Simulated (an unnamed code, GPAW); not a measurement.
# Ballistic transport through butane-1,4-diamine between two Au chains, from relaxation to T(E), part 3 of 4

How well does butane-1,4-diamine between two Au chains conduct once its atoms have relaxed, and how much do cheaper levels lose?

GPAW 26.7.0 and the unnamed code; unnamed-code plane waves; relaxation of the junction with the lead ends held; PAW set soft_1 (the session's first sound run).

So far, transmission at the Fermi level (one spin): step 3 (plane waves, PBE) 8.9e-4. Also open channels of the lead at the Fermi level (one spin): step 3 1.

### 4. GPAW, dzp

The script solves lead and junction separately, takes H and S in the orbital basis, and joins semi-infinite leads through their self-energies; the dzp basis is the working standard.

This step: GPAW LCAO, PAW setups; Landauer transmission from Green's functions with principal layers (ASE), zero bias (GPAW 26.7.0).

run.py

```python
import json
import numpy as np
from ase import Atoms
from ase.transport.calculators import TransportCalculator
from gpaw import GPAW, FermiDirac
from gpaw.lcao.tools import get_lcao_hamiltonian
from scipy.linalg import eigh

# The junction with lead layers at both ends, along the third cell vector
device = Atoms(
    ['Au', 'Au', 'Au', 'Au', 'Au', 'Au', 'N', 'H', 'H', 'H', 'H', 'C', 'C', 'H', 'H', 'H', 'H', 'C', 'C', 'H', 'H', 'H', 'H', 'N', 'Au', 'Au', 'Au', 'Au', 'Au', 'Au'],
    positions=[
        [4.61731, 4.50000, 1.30000],
        [4.61731, 4.50000, 3.90000],
        [4.61731, 4.50000, 6.50000],
        [4.61731, 4.50000, 9.10000],
        [5.66745, 4.58489, 11.51997],
        [4.83670, 4.56826, 13.93278],
        [4.06090, 4.56633, 16.02718],
        [3.44744, 5.38602, 16.04348],
        [3.44497, 3.74831, 16.04322],
        [5.59969, 5.43709, 17.15037],
        [5.57775, 3.67438, 17.16314],
        [4.93776, 4.56428, 17.22993],
        [4.17302, 4.58318, 18.56811],
        [3.53416, 5.48157, 18.60445],
        [3.49185, 3.71652, 18.60501],
        [5.71849, 3.65408, 19.77713],
        [5.78197, 5.41812, 19.76520],
        [5.09034, 4.56000, 19.80763],
        [4.32514, 4.59610, 21.14526],
        [3.63230, 3.74707, 21.21631],
        [3.71763, 5.50793, 21.21873],
        [5.76462, 3.69866, 22.33925],
        [5.86052, 5.33344, 22.33005],
        [5.19900, 4.55214, 22.34980],
        [4.42328, 4.61167, 24.44449],
        [3.58197, 4.71241, 26.85197],
        [4.61731, 4.50000, 29.27281],
        [4.61731, 4.50000, 31.87281],
        [4.61731, 4.50000, 34.47281],
        [4.61731, 4.50000, 37.07281]],
    cell=[[9.23463, 0.0, 0.0], [0.0, 9.0, 0.0], [0.0, 0.0, 38.37281]],
    pbc=True)

# One principal layer of the lead: the first 3 atoms of the device
lead = Atoms(
    ['Au', 'Au', 'Au'],
    positions=[
        [4.61731, 4.50000, 1.30000],
        [4.61731, 4.50000, 3.90000],
        [4.61731, 4.50000, 6.50000]],
    cell=[[9.23463, 0.0, 0.0], [0.0, 9.0, 0.0], [0.0, 0.0, 7.8]],
    pbc=True)

settings = dict(mode='lcao', basis='dzp', xc='PBE', h=0.18,
                occupations=FermiDirac(0.1), maxiter=250,
                mixer=dict(beta=0.1, nmaxold=8, weight=100.0),
                convergence=dict(density=0.0001))
energies = np.arange(-2, 2 + 1e-9, 0.025)
eta = 0.0001
n1, n2 = 1, 1
# k and -k transmit alike, so half of the mesh across the current serves
mesh = [(i, j) for i in range(n1) for j in range(n2) if (i, j) <= (-i % n1, -j % n2)]
weights = np.array([1 if (i, j) == (-i % n1, -j % n2) else 2 for i, j in mesh]) / (n1 * n2)

# [... helper functions left out ...]
fermi_lead = ground_state(lead, (1, 1, 15), 'lead.txt')
fermi_device = ground_state(device, (1, 1, 2), 'device.txt')
# [... loop over the mesh left out, but for ...]
        # Shift the lead onto the potential of the device's first layer
        shift = ((H[:, 0, 0] - H0[:, 0, 0]) / S0[0, 0]).real.mean()
# [...]
kT = 8.617333e-5 * 300
bias = [0.1, 0.2, 0.5, 1.0, 1.5, 2.0]
# [... integrals and printing left out ...]
```

Started as:

```
$ OMP_NUM_THREADS=1 OPENBLAS_NUM_THREADS=1 python run.py
```

Numbers of over 12 decimals in the logs are rounded to 6 here.

The log of the run:

```text
basis functions: device 318, principal layer 45
Fermi level: lead -4.6750 eV, device -3.5062 eV; lead shifted by -0.0134 eV
largest coupling past the next layer 2.46e-07 eV, largest misfit of the first layer 0.132 eV
  E-E_F (eV)   T (one spin)  [channel counts left out]
    -2.000    6.0381e-03
    -1.975    5.6513e-03
    -1.950    5.1816e-03
    -1.925    4.5386e-03
    -1.900    3.5293e-03
    -1.875    1.8680e-03
    -1.850    2.6158e-04
    -1.825    4.8660e-04
    -1.800    9.1487e-04
    -1.775    2.5247e-03
    -1.750    3.7885e-03
    -1.725    4.6451e-03
    -1.700    5.2979e-03
    -1.675    5.8650e-03
    -1.650    6.3927e-03
    -1.625    6.8683e-03
[...]
1.825    2.1054e-02
     1.850    2.2292e-02
     1.875    2.3579e-02
     1.900    2.4913e-02
     1.925    2.6289e-02
     1.950    2.7704e-02
     1.975    2.9152e-02
     2.000    3.0626e-02
conductance at 300 K: 0.001078 G0 a cell; thermopower 2.804 uV/K
current from the zero-bias T(E) at 0.1 V: 0.0083934 uA
current from the zero-bias T(E) at 0.2 V: 0.017125 uA
current from the zero-bias T(E) at 0.5 V: 0.048112 uA
current from the zero-bias T(E) at 1.0 V: 0.096649 uA
current from the zero-bias T(E) at 1.5 V: 0.15171 uA
current from the zero-bias T(E) at 2.0 V: 0.2215 uA
```

This step gave:

| Item | Value |
| --- | --- |
| conductance | 0.001078 G₀ |
| largest coupling past the next principal layer | 2.46e-7 eV |
| largest misfit of the first principal layer | 0.1316 eV |
| shift that aligns the lead | -0.01336 eV |
| basis functions of the junction | 318 |
| basis functions of a principal layer | 45 |
| transmission at the Fermi level (one spin) | 0.001068 |

One spin. Table of transmission, zone mean by energy, zero at the Fermi level:

| energy (eV) | transmission, zone mean |
| --- | --- |
| -2.000 | 0.00604 |
| -1.800 | 9.1e-4 |
| -1.600 | 0.00721 |
| -1.575 | 0.00722 |
| -1.400 | 2.0e-4 |
| -1.325 | 0.0849 |
| -1.200 | 8.5e-4 |
| -1.000 | 8.9e-4 |
| -0.800 | 7.9e-4 |
| -0.600 | 0.00112 |
| -0.400 | 0.00115 |
| -0.200 | 0.00181 |
| 0.000 | 0.00107 |
| 0.200 | 0.00113 |
| 0.400 | 0.00131 |
| 0.600 | 0.00166 |
| 0.800 | 0.00217 |
| 1.000 | 0.00319 |
| 1.200 | 0.00480 |
| 1.400 | 0.00757 |
| 1.600 | 0.0123 |
| 1.800 | 0.0199 |
| 2.000 | 0.0306 |

Not self-consistent under bias; the bias window is split evenly. The current through one cell, from the zero-bias transmission by bias:

| bias (V) | current through one cell, from the zero-bias transmission (nA) |
| --- | --- |
| 0.100 | 8.39 |
| 0.200 | 17.1 |
| 0.500 | 48.1 |
| 1.000 | 96.6 |
| 1.500 | 152 |
| 2.000 | 221 |

Transmission of the three most open eigenchannels against energy, zero at the Fermi level:

| energy (eV) | channel 1 | channel 2 | channel 3 |
| --- | --- | --- | --- |
| -2.000 | 0.00604 | 5.4e-7 | 1.4e-7 |
| -1.800 | 8.7e-4 | 4.0e-5 | 3.5e-9 |
| -1.600 | 0.00721 | 2.5e-8 | 1.7e-10 |
| -1.400 | 2.0e-4 | 4.1e-6 | 1.0e-9 |
| -1.200 | 8.5e-4 | 7.1e-7 | 4.6e-8 |
| -1.000 | 8.9e-4 | 2.9e-6 | 2.3e-7 |
| -0.800 | 7.9e-4 | 6.7e-7 | 8.3e-8 |
| -0.600 | 0.00112 | 1.0e-7 | 2.8e-9 |
| -0.400 | 0.00115 | 2.3e-8 | 1.1e-9 |
| -0.200 | 0.00181 | 4.4e-9 | 4.4e-10 |
| 0.000 | 0.00107 | 0 | 0 |
| 0.200 | 0.00113 | 0 | 0 |
| 0.400 | 0.00131 | 0 | 0 |
| 0.600 | 0.00166 | 0 | 0 |
| 0.800 | 0.00217 | 0 | 0 |
| 1.000 | 0.00319 | 0 | 0 |
| 1.200 | 0.00480 | 0 | 0 |
| 1.400 | 0.00757 | 0 | 0 |
| 1.600 | 0.0123 | 0 | 0 |
| 1.800 | 0.0199 | 0 | 0 |
| 2.000 | 0.0306 | 0 | 0 |

At the Fermi level T is 0.00107 against 8.9e-4 in plane waves. Couplings past the next layer reach 2.5e-7 eV, small enough to drop; the matrix elements of the cell's first layer differ from the bulk lead's by up to 0.13 eV. That layer keeps its own values in the calculation, and only beyond it is the lead taken as perfect. The Fermi levels of lead and junction count from different zeros of potential, one for each periodic cell; with both set to zero, the small remaining shift is what aligns them. Without spin-orbit coupling, which is large for these atoms, channel counts and T are those of the scalar-relativistic bands. By hand: G = 0.001078 × 77.48 μS = 0.0835 μS, a resistance of 11972 kΩ; at 0.1 V a linear junction would pass 0.00835 μA, and the integral over the bias window gives 0.00839 μA.

### 5. Single-zeta polarised basis

One radial function a shell plus polarisation makes the matrices smaller; the question is what that costs.

Changes to run.py since step 4:

```diff
@@ -55,3 +55,3 @@
 
-settings = dict(mode='lcao', basis='dzp', xc='PBE', h=0.18,
+settings = dict(mode='lcao', basis='szp(dzp)', xc='PBE', h=0.18,
                 occupations=FermiDirac(0.1), maxiter=250,
```

The log of the run:

```text
basis functions: device 210, principal layer 27
Fermi level: lead -4.5136 eV, device -3.3484 eV; lead shifted by -0.0133 eV
largest coupling past the next layer 2.47e-07 eV, largest misfit of the first layer 0.124 eV
  E-E_F (eV)   T (one spin)  [channel counts left out]
    -2.000    4.6930e-03
    -1.975    4.5854e-03
    -1.950    4.5139e-03
[...]
1.975    3.9956e-02
     2.000    4.1608e-02
conductance at 300 K: 0.00097513 G0 a cell; thermopower -0.3377 uV/K
current from the zero-bias T(E) at 0.1 V: 0.0076278 uA
current from the zero-bias T(E) at 0.2 V: 0.015783 uA
current from the zero-bias T(E) at 0.5 V: 0.043849 uA
current from the zero-bias T(E) at 1.0 V: 0.089547 uA
current from the zero-bias T(E) at 1.5 V: 0.1477 uA
current from the zero-bias T(E) at 2.0 V: 0.23132 uA
```

This step gave:

* conductance: 9.75e-4 G₀
* largest coupling past the next principal layer: 2.47e-7 eV
* largest misfit of the first principal layer: 0.1237 eV
* shift that aligns the lead: -0.01331 eV
* basis functions of the junction: 210
* basis functions of a principal layer: 27
* transmission at the Fermi level (one spin): 9.59e-4

One spin. Table of transmission, zone mean by energy, zero at the Fermi level:

| energy (eV) | transmission, zone mean |
| --- | --- |
| -2.000 | 0.00469 |
| -1.825 | 0.00585 |
| -1.800 | 6.0e-4 |
| -1.600 | 0.00571 |
| -1.450 | 0.00904 |
| -1.400 | 0.00685 |
| -1.250 | 0.0443 |
| -1.200 | 0.00770 |
| -1.000 | 4.6e-4 |
| -0.800 | 8.1e-4 |
| -0.600 | 7.8e-4 |
| -0.400 | 8.4e-4 |
| -0.200 | 0.00142 |
| 0.000 | 9.6e-4 |
| 0.200 | 0.00117 |
| 0.400 | 0.00152 |
| 0.600 | 0.00210 |
| 0.800 | 0.00298 |
| 1.000 | 0.00460 |
| 1.200 | 0.00720 |
| 1.400 | 0.0115 |
| 1.600 | 0.0185 |
| 1.800 | 0.0288 |
| 2.000 | 0.0416 |

The conductance, 9.8e-4 G₀, lies 10 % below that of the dzp run.

### 6. GPAW, sz: basis = "sz(dzp)"

One function for each valence shell of the setup, as for a first survey of a large system.

Changes to run.py since step 5:

```diff
@@ -55,3 +55,3 @@
 
-settings = dict(mode='lcao', basis='szp(dzp)', xc='PBE', h=0.18,
+settings = dict(mode='lcao', basis='sz(dzp)', xc='PBE', h=0.18,
                 occupations=FermiDirac(0.1), maxiter=250,
```

The log of the run:

```text
basis functions: device 108, principal layer 18
Fermi level: lead -4.4552 eV, device -3.1980 eV; lead shifted by -0.0167 eV
largest coupling past the next layer 2.47e-07 eV, largest misfit of the first layer 0.114 eV
  E-E_F (eV)   T (one spin)  channels
    -2.000    3.1543e-03    3.0000
    -1.975    3.1974e-03    3.0000
    -1.950    3.3049e-03    3.0000
[...]
1.975    4.4708e-02    1.0000
     2.000    4.6764e-02    1.0000
conductance at 300 K: 0.0009096 G0 a cell; thermopower -0.4004 uV/K
current from the zero-bias T(E) at 0.1 V: 0.0071183 uA
current from the zero-bias T(E) at 0.2 V: 0.014753 uA
current from the zero-bias T(E) at 0.5 V: 0.041092 uA
current from the zero-bias T(E) at 1.0 V: 0.083595 uA
current from the zero-bias T(E) at 1.5 V: 0.13639 uA
current from the zero-bias T(E) at 2.0 V: 0.214 uA
```

Numbers from this step:

```yaml
conductance: 9.10e-4 G₀
largest_misfit_of_the_first_principal_layer: 0.1141 eV
shift_that_aligns_the_lead: -0.01672 eV
basis_functions_of_the_junction: 108
basis_functions_of_a_principal_layer: 18
transmission_at_the_fermi_level_one_spin: 8.93e-4
```

One spin. Transmission, zone mean against energy, zero at the Fermi level:

energy (eV), transmission, zone mean and a bar:
```
   -2.000     0.0032 ##
   -1.800     0.0033 ##
   -1.600     0.0068 ####
   -1.525     0.0082 #####
   -1.400     0.0017 #
   -1.300     0.0341 ######################
   -1.200     0.0016 #
   -1.000     0.0003 
   -0.800     0.0006 
   -0.600     0.0006 
   -0.400     0.0008 
   -0.200     0.0013 #
    0.000     0.0009 
    0.200     0.0011 #
    0.400     0.0015 #
    0.600     0.0020 #
    0.800     0.0030 ##
    1.000     0.0046 ###
    1.200     0.0073 ####
    1.400     0.0119 #######
    1.600     0.0195 ############
    1.800     0.0313 ####################
    2.000     0.0468 ##############################
```

The conductance, 9.1e-4 G₀, lies 16 % below that of the dzp run.

### 7. RPBE in the dzp basis: xc = "RPBE"

Back in the dzp basis, the functional changes from PBE to RPBE, to set the spread between functionals beside that between bases.

Changes to run.py since step 6:

```diff
@@ -55,3 +55,3 @@
 
-settings = dict(mode='lcao', basis='sz(dzp)', xc='PBE', h=0.18,
+settings = dict(mode='lcao', basis='dzp', xc='RPBE', h=0.18,
                 occupations=FermiDirac(0.1), maxiter=250,
```

The log of the run:

```text
basis functions: device 318, principal layer 45
Fermi level: lead -4.5431 eV, device -3.3717 eV; lead shifted by -0.0159 eV
largest coupling past the next layer 2.64e-07 eV, largest misfit of the first layer 0.135 eV
  E-E_F (eV)   T (one spin)  channels
    -2.000    6.0655e-03    3.0000
    -1.975    5.5915e-03    3.0000
    -1.950    4.9658e-03    3.0000
[...]
1.975    3.1560e-02    1.0000
     2.000    3.3176e-02    1.0000
conductance at 300 K: 0.0011209 G0 a cell; thermopower 2.407 uV/K
current from the zero-bias T(E) at 0.1 V: 0.0087143 uA
current from the zero-bias T(E) at 0.2 V: 0.017672 uA
current from the zero-bias T(E) at 0.5 V: 0.049475 uA
current from the zero-bias T(E) at 1.0 V: 0.099605 uA
current from the zero-bias T(E) at 1.5 V: 0.1554 uA
current from the zero-bias T(E) at 2.0 V: 0.22508 uA
```

This step gave:

```
conductance                                    : 0.001121 G₀
largest coupling past the next principal layer : 2.64e-7 eV
largest misfit of the first principal layer    : 0.1352 eV
shift that aligns the lead                     : -0.01585 eV
basis functions of the junction                : 318
basis functions of a principal layer           : 45
transmission at the Fermi level (one spin)     : 0.001113
```

The conductance, 0.00112 G₀, lies 4.0 % above that of the dzp run.

### 8. Without the relaxation: geometry = "as built"

The dzp basis with PBE on the structure as first built shows what the relaxation was worth.

Changes to run.py since step 7:

```diff
@@ -16,24 +16,24 @@
         [4.61731, 4.50000, 9.10000],
-        [5.66745, 4.58489, 11.51997],
-        [4.83670, 4.56826, 13.93278],
-        [4.06090, 4.56633, 16.02718],
-        [3.44744, 5.38602, 16.04348],
-        [3.44497, 3.74831, 16.04322],
-        [5.59969, 5.43709, 17.15037],
-        [5.57775, 3.67438, 17.16314],
-        [4.93776, 4.56428, 17.22993],
-        [4.17302, 4.58318, 18.56811],
-        [3.53416, 5.48157, 18.60445],
-        [3.49185, 3.71652, 18.60501],
-        [5.71849, 3.65408, 19.77713],
-        [5.78197, 5.41812, 19.76520],
-        [5.09034, 4.56000, 19.80763],
-        [4.32514, 4.59610, 21.14526],
-        [3.63230, 3.74707, 21.21631],
-        [3.71763, 5.50793, 21.21873],
-        [5.76462, 3.69866, 22.33925],
-        [5.86052, 5.33344, 22.33005],
-        [5.19900, 4.55214, 22.34980],
-        [4.42328, 4.61167, 24.44449],
-        [3.58197, 4.71241, 26.85197],
+        [4.61731, 4.50000, 11.70000],
+        [4.61731, 4.50000, 14.30000],
+        [3.85927, 4.50001, 16.16158],
+        [3.25000, 5.31376, 16.23899],
+        [3.25000, 3.68626, 16.23900],
+        [5.46410, 5.38235, 17.16490],
+        [5.46410, 3.61768, 17.16491],
+        [4.82158, 4.50002, 17.25701],
+        [4.11303, 4.50003, 18.61081],
+        [3.46628, 5.38280, 18.69187],
+        [3.46628, 3.61726, 18.69188],
+        [5.76835, 3.61725, 19.68093],
+        [5.76835, 5.38279, 19.68093],
+        [5.12160, 4.50002, 19.76200],
+        [4.41305, 4.50002, 21.11580],
+        [3.77052, 3.61769, 21.20790],
+        [3.77053, 5.38236, 21.20791],
+        [5.98463, 3.68626, 22.13381],
+        [5.98463, 5.31377, 22.13382],
+        [5.37536, 4.50001, 22.21123],
+        [4.61731, 4.50000, 24.07281],
+        [4.61731, 4.50000, 26.67281],
         [4.61731, 4.50000, 29.27281],
@@ -55,3 +55,3 @@
 
-settings = dict(mode='lcao', basis='dzp', xc='RPBE', h=0.18,
+settings = dict(mode='lcao', basis='dzp', xc='PBE', h=0.18,
                 occupations=FermiDirac(0.1), maxiter=250,
```

The log of the run:

```text
basis functions: device 318, principal layer 45
Fermi level: lead -4.6750 eV, device -3.5089 eV; lead shifted by -0.0106 eV
largest coupling past the next layer 2.46e-07 eV, largest misfit of the first layer 0.046 eV
  E-E_F (eV)   T (one spin)  [channel counts left out]
    -2.000    4.7294e-03
    -1.975    4.8338e-03
    -1.950    4.9408e-03
[...]
1.975    6.6702e-03
     2.000    6.8853e-03
conductance at 300 K: 0.0080079 G0 a cell; thermopower 11.81 uV/K
current from the zero-bias T(E) at 0.1 V: 0.062258 uA
current from the zero-bias T(E) at 0.2 V: 0.12561 uA
current from the zero-bias T(E) at 0.5 V: 0.30959 uA
current from the zero-bias T(E) at 1.0 V: 0.56742 uA
current from the zero-bias T(E) at 1.5 V: 0.79766 uA
current from the zero-bias T(E) at 2.0 V: 1.024 uA
```

This step gave:

```yaml
conductance: 0.008008 G₀
largest_coupling_past_the_next_principal_layer: 2.46e-7 eV
largest_misfit_of_the_first_principal_layer: 0.04591 eV
shift_that_aligns_the_lead: -0.01063 eV
transmission_at_the_fermi_level_one_spin: 0.007935
```

One spin. Transmission, zone mean against energy, zero at the Fermi level:

| energy (eV) | transmission, zone mean |
| --- | --- |
| -2.000 | 0.00473 |
| -1.900 | 0.00515 |
| -1.800 | 0.00553 |
| -1.700 | 0.00584 |
| -1.600 | 0.00612 |
| -1.500 | 0.00640 |
| -1.400 | 0.00678 |
| -1.300 | 0.00745 |
| -1.200 | 0.00938 |
| -1.175 | 0.0110 |
| -1.100 | 0.00810 |
| -1.000 | 0.00721 |
| -0.900 | 0.00746 |
| -0.800 | 0.00763 |
| -0.700 | 0.00750 |
| -0.600 | 0.00718 |
| -0.500 | 0.00718 |
| -0.400 | 0.00780 |
| -0.300 | 0.00854 |
| -0.200 | 0.00928 |
| -0.125 | 0.0107 |
| -0.100 | 0.00984 |
| 0.000 | 0.00793 |
| 0.100 | 0.00693 |
| 0.200 | 0.00619 |
| 0.300 | 0.00563 |
| 0.400 | 0.00520 |
| 0.500 | 0.00486 |
| 0.600 | 0.00460 |
| 0.700 | 0.00440 |
| 0.800 | 0.00419 |
| 0.900 | 0.00417 |
| 1.000 | 0.00411 |
| 1.100 | 0.00409 |
| 1.200 | 0.00412 |
| 1.300 | 0.00419 |
| 1.400 | 0.00432 |
| 1.500 | 0.00450 |
| 1.600 | 0.00475 |
| 1.700 | 0.00508 |
| 1.800 | 0.00553 |
| 1.900 | 0.00611 |
| 2.000 | 0.00689 |

The conductance, 0.00801 G₀, lies a factor of 7.4 above that of the dzp run.

### 9. Cost and result by level

Times are wall times on the hardware named with each run. Results by setting:

| no. | run | conductance (G₀) | time | memory (GiB) |
| --- | --- | --- | --- | --- |
| 1 | pw PBE | 8.94e-4 | 2.5 min | 4.9 |
| 2 | dzp | 0.001078 | - | - |
| 3 | szp | 9.75e-4 | - | - |
| 4 | sz | 9.10e-4 | - | - |
| 5 | dzp RPBE | 0.001121 | - | - |
| 6 | asbuilt | 0.008008 | - | - |

(Part 3 of 4 ends here.)

[Logs are printed without paths, hosts, clocks, repeated set-up lines and the standing remarks that a program may print on its own settings, such as how far it seeks lower states.]

[Hosts, paths, dates, database ids (printed as entryN), source tags and the programs' standing remarks are cut or masked in the printed files.]
